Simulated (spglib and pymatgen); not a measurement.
**Pr2Tl in P6₃/mmc**

Space group P6₃/mmc (No. 194); a = b = 5.617 Å, c = 6.972 Å, α = β = 90.00°, γ = 120.00°

```
atom  site  symmetry       x       y       z
----  ----  --------  ------  ------  ------
Pr      2d      -6m2  0.6667  0.3333  0.2500
Pr      2a      -3m.  0.0000  0.0000  0.0000
Tl      2c      -6m2  0.3333  0.6667  0.2500
```

Problem. Generate every atomic position in the conventional cell.

Solution. 6 atoms, in fractional coordinates:

```tsv
atom	x	y	z
Pr	0.3333	0.6667	0.7500
Pr	0.6667	0.3333	0.2500
Pr	0.0000	0.0000	0.0000
Pr	0.0000	0.0000	0.5000
Tl	0.3333	0.6667	0.2500
Tl	0.6667	0.3333	0.7500
```

Coordinates from mp-12600 of the Materials Project (computed, not measured). Worked out with spglib and pymatgen to 0.01 Å.
